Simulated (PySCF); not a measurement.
Gas-phase reaction: InCl2 + 3 HCl = InH3 + 5 Cl

Energies from PySCF, thermal terms from the rigid-rotor harmonic-oscillator model, ideal gas at 1 bar. † marks an energy on the PBE0/def2-TZVP geometry and frequencies. CCSD(T) freezes the core. Open shells (unrestricted): InCl2 (multiplicity 2), Cl (multiplicity 2, electronic degeneracy 6); the rest are closed-shell singlets. Spin-orbit splitting is ignored; it lowers the true energy and changes the entropy of Cl. B3LYP is the form with VWN-RPA correlation. In: scalar-relativistic def2 core potential, no spin-orbit coupling. InCl2, InH3: computed as isolated molecules; such fragments, hydroxides, amides, oligomers or adducts are transient or little studied in the gas. CCSD(T) isn't extrapolated to the basis-set limit; its ΔH°(298 K) is 1094.6 kJ in def2-SVP and 1175.4 kJ in def2-TZVPP. The harmonic model lacks anharmonicity and excited electronic states, which grow with temperature; levels with a mode under 35 cm⁻¹ are left out. Soft modes under 120 cm⁻¹ make the harmonic entropy rough for InCl2.

ΔH° and ΔS° at 298 K: B3LYP/def2-TZVP† 1175 kJ, 196 J/K; CCSD(T)/def2-TZVPP† 1175 kJ, 196 J/K; HF/def2-TZVP† 875 kJ, 196 J/K; M06-2X/def2-TZVP† 1250 kJ, 196 J/K; PBE0/def2-QZVP† 1230 kJ, 196 J/K; LDA/def2-TZVP† 1421 kJ, 196 J/K.

Problem. With the heat capacities included, give log10 K (1 bar) at 600, 1400, 1600, 1800, 2500 K from B3LYP/def2-TZVP†, CCSD(T)/def2-TZVPP†, HF/def2-TZVP†, M06-2X/def2-TZVP†, PBE0/def2-QZVP†, LDA/def2-TZVP†.

Solution. 
```csv
T (K),B3LYP/def2-TZVP†,CCSD(T)/def2-TZVPP†,HF/def2-TZVP†,M06-2X/def2-TZVP†,PBE0/def2-QZVP†,LDA/def2-TZVP†
600,-91.9,-92.0,-65.8,-98.5,-96.7,-113.3
1400,-33.0,-33.0,-21.8,-35.8,-35.0,-42.1
1600,-27.4,-27.4,-17.6,-29.8,-29.2,-35.4
1800,-23.0,-23.0,-14.3,-25.2,-24.6,-30.1
2500,-13.2,-13.2,-6.9,-14.7,-14.3,-18.3
```
